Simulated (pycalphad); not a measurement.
An equivalent pycalphad script:

```python
from pycalphad import Database, equilibrium, calculate, variables as v
import numpy as np
db = Database('COST507.tdb')
comps = ['TA', 'AL', 'VA']
phases = ['AL3M_D022', 'AL3TA2_H', 'AL3TA2_L', 'BCC_A2', 'FCC_A1', 'LIQUID', 'SIGMA']
eq = equilibrium(db, comps, phases, {v.X('AL'): 0.1792, v.T: np.arange(3050, 499, -75), v.P: 101325, v.N: 1}, output=['HM', 'SM'])
```

Source of the numbers: pycalphad with the COST 507 light-alloy database (1999); pressure 1 atm. No gas phase is included, though pure Al would boil below 2777 °C. The data set is of 1999 and partly superseded. Phase fractions are per mole of atoms. Kinetics are ignored, which matters at the lower temperatures.

Results at three of the temperatures:

```
T = 1925.00 K, P = 101325 Pa, N = 1 mol of atoms
G = -139639 J/mol, H = 32888 J/mol, S = 89.62 J/(mol K)  (SER reference)
chemical potentials (J/mol): Ta -133402, Al -168203
phase             fraction      x(Ta)      x(Al)
SIGMA               0.5184     0.7267     0.2733
BCC_A2              0.4816     0.9221     0.0779
```

```
T = 1775.00 K, P = 101325 Pa, N = 1 mol of atoms
G = -126391 J/mol, H = 28024 J/mol, S = 86.99 J/(mol K)  (SER reference)
chemical potentials (J/mol): Ta -119453, Al -158168
phase             fraction      x(Ta)      x(Al)
SIGMA               0.5572     0.7285     0.2715
BCC_A2              0.4428     0.9369     0.0631
```

```
T = 500.00 K, P = 101325 Pa, N = 1 mol of atoms
G = -34710 J/mol, H = -9517 J/mol, S = 50.39 J/(mol K)  (SER reference)
chemical potentials (J/mol): Ta -22187, Al -92071
phase             fraction      x(Ta)      x(Al)
SIGMA               0.6711     0.7333     0.2667
BCC_A2              0.3289     0.9993   0.000709
```

Changes of the phase set, refined by bisection:

```csv
T (°C),phases above,phases below
2660.9,LIQUID,BCC_A2 + LIQUID
1997.3,BCC_A2 + LIQUID,BCC_A2 + SIGMA
```

Database names, with the compositions (at.%) that they take in these runs: SIGMA: Ta 72 Al 27. BCC_A2 is bcc.
